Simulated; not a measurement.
## By hand: formation energy of GaP (distorted zinc blende, Imm2) from the elements

Consider the formation energy of GaP (distorted zinc blende, Imm2) from the elements. Reaction: P (black phosphorus) + Ga (Cmce) → GaP (distorted zinc blende). The sign is products less reactants. The value is per atom of the solid.

GaP (distorted zinc blende, Imm2), 4 atoms in the cell, strained: lattice held at the given values. Conventional cell: a = 3.847 Å, b = 3.862 Å, c = 5.441 Å, α = β = γ = 90.00°.

Setting: static, neutral cells (PAW) whose structures rest at the PBE+D3(BJ) level. The program runs with its PAW set soft_1. Other levels take these structures. The lattices are those relaxed with PBE+D3(BJ) or held as stated, so at other levels the solids can be strained, which adds to the spread. A dispersion term (D3(BJ), or D4 for r2SCAN) was computed beside these levels and is taken off wherever the name lacks it.

Total energies of the cells in eV, at zero smearing width. They compare only within one column; the weights balance every element.

```
cell                         atoms  weight           PBE          RPBE
---------------------------  -----  ------  ------------  ------------
GaP (distorted zinc blende)      4      +2   -9079.10667   -9096.74908
P (black phosphorus)             4      −1   -3022.56188   -3035.40949
Ga (Cmce)                        4      −1  -15132.07614  -15154.33791
```

PBE: 2 × (-9079.10667) − (-3022.56188) − (-15132.07614) = -3.575 eV; dividing by 8 atoms gives -0.45 eV/atom.

RPBE: 2 × (-9096.74908) − (-3035.40949) − (-15154.33791) = -3.751 eV; dividing by 8 atoms gives -0.47 eV/atom.

What follows from the PBE value: A formula unit of GaP has 2 atoms, so it forms with -0.4469 × 2 = -0.894 eV, or -86.3 kJ/mol at 96.485 kJ/mol per eV.
